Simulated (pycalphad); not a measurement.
An equivalent pycalphad script:

```python
from pycalphad import Database, equilibrium, calculate, variables as v
import numpy as np
db = Database('COST507.tdb')
comps = ['ZN', 'CU', 'VA']
phases = ['BCC_B2', 'CUZN_GAMMA', 'FCC_A1', 'HCP_A3', 'HCP_ZN', 'LIQUID']
eq = equilibrium(db, comps, phases, {v.X('CU'): 0.0046, v.T: np.arange(850, 299, -25), v.P: 101325, v.N: 1}, output=['HM', 'SM'])
```

Computed with pycalphad from the COST 507 light-alloy database (1999), at 1 atm. The data set is of 1999 and partly superseded. Phase fractions are per mole of atoms. Diffusion is slow at the low end, where real alloys seldom reach equilibrium.

Results at three of the temperatures:

```
T = 500.00 K, P = 101325 Pa, N = 1 mol of atoms
G = -22474 J/mol, H = 5245 J/mol, S = 55.44 J/(mol K)  (SER reference)
chemical potentials (J/mol): Zn -22304, Cu -59309
phase             fraction      x(Zn)      x(Cu)
HCP_ZN              1.0000     0.9954     0.0046
```

```
T = 450.00 K, P = 101325 Pa, N = 1 mol of atoms
G = -19772 J/mol, H = 3893 J/mol, S = 52.59 J/(mol K)  (SER reference)
chemical potentials (J/mol): Zn -19613, Cu -54303
phase             fraction      x(Zn)      x(Cu)
HCP_ZN              1.0000     0.9954     0.0046
```

```
T = 350.00 K, P = 101325 Pa, N = 1 mol of atoms
G = -14836 J/mol, H = 1222 J/mol, S = 45.88 J/(mol K)  (SER reference)
chemical potentials (J/mol): Zn -14685, Cu -47680
phase             fraction      x(Zn)      x(Cu)
HCP_ZN              0.9808     0.9983     0.0017
HCP_A3              0.0192     0.8491     0.1509
```

Changes of the phase set, refined by bisection:

```csv
T (K),phases above,phases below
693.3,liquid,hcp (Zn) + liquid
693.2,hcp (Zn) + liquid,hcp (Zn)
437.0,hcp (Zn),hcp + hcp (Zn)
```

HCP_A3 is hcp; HCP_ZN is hcp (Zn). In Cu-Zn the hcp model also describes the ε phase near CuZn₄.
